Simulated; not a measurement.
Consider NaCaF3 (cubic perovskite) (Pm-3m).

The structure is cubic, space group Pm-3m (No. 221). The conventional cell has a = 4.399 Å, b = 4.399 Å, c = 4.399 Å, α = 90.00°, β = 90.00°, γ = 90.00°. Na has 12 F at 3.11 Å nearest. Ca has 6 F at 2.20 Å nearest. Nearest to F lie 2 Ca at 2.20 Å. It derives from NaCaBr3. Farther neighbours and most contacts between anions are not listed.

```cif
data_structure
_symmetry_space_group_name_H-M 'P 1'
_symmetry_Int_Tables_number 1
_cell_length_a 4.3985
_cell_length_b 4.3985
_cell_length_c 4.3985
_cell_angle_alpha 90.000
_cell_angle_beta 90.000
_cell_angle_gamma 90.000
_cell_volume 85.10
loop_
_atom_site_label
_atom_site_type_symbol
_atom_site_fract_x
_atom_site_fract_y
_atom_site_fract_z
_atom_site_occupancy
Na1 Na 0.00000 0.00000 0.00000 1
Ca2 Ca 0.50000 0.50000 0.50000 1
F3 F 0.50000 0.50000 0.00000 1
F4 F 0.50000 0.00000 0.50000 1
F5 F 0.00000 0.50000 0.50000 1
```

The structure was relaxed with PBE-D3(BJ). The runs that relaxed it are not among those shown. PAW set soft_2, made with PBE.

Gaps computed with an electronic-structure code without a self-energy: PBE 5.07 eV and r2SCAN 5.89 eV.

What gap should G0W0 on PBE give (4×4×4 mesh, 254 empty bands, screening to 120 eV, default PAW files)?

About 8.49 eV: on its mesh the run moves the gap from 5.07 eV by +3.42 eV. Among the scalar-relativistic levels given, r2SCAN is nearest (−2.60 eV). Bands and cutoff are finite, so the gap is not at the basis limit. The miss can reach some tenths of an eV and take either sign; the mesh is an error of its own. This is the ideal cubic cell; many perovskites, halides above all, are cubic only on average, and local tilts or off-centring can widen the gap.

Wall times in the study that this comes from, which may hold more runs than are used here (NaCaF3, 5 atoms), all on 4 threads of Arm Neoverse V1, shared host:

| run | level | k-mesh | cutoff | empty bands | screening cutoff | frequencies | wall time |
| --- | --- | --- | --- | --- | --- | --- | --- |
| SCF and bands | PBE | 6×6×6 | 420 eV | – | – | – | 1.5 s |
| G0W0 | PBE | 4×4×4 | 420 eV | 254 | 120 eV | contour deformation | 37 s |
| SCF and bands | r2SCAN | 6×6×6 | 500 eV | – | – | – | 2.8 s |

[Paths, hosts, dates, memory and timing lines, banners, echoed tables and standing remarks are left out of the program output.]

[Logs are printed without paths, hosts, clocks, repeated set-up lines and the standing remarks that a program may print on its own settings, such as how far it seeks lower states.]

[Runs of the session that timed out or met a known fault of the program may be left out.]

[Cells called generated may have been cut or substituted from an entry of the Crystallography Open Database or the Materials Project.]

[Hosts, paths, dates, database ids (printed as entryN), source tags and the programs' standing remarks are cut or masked in the printed files.]
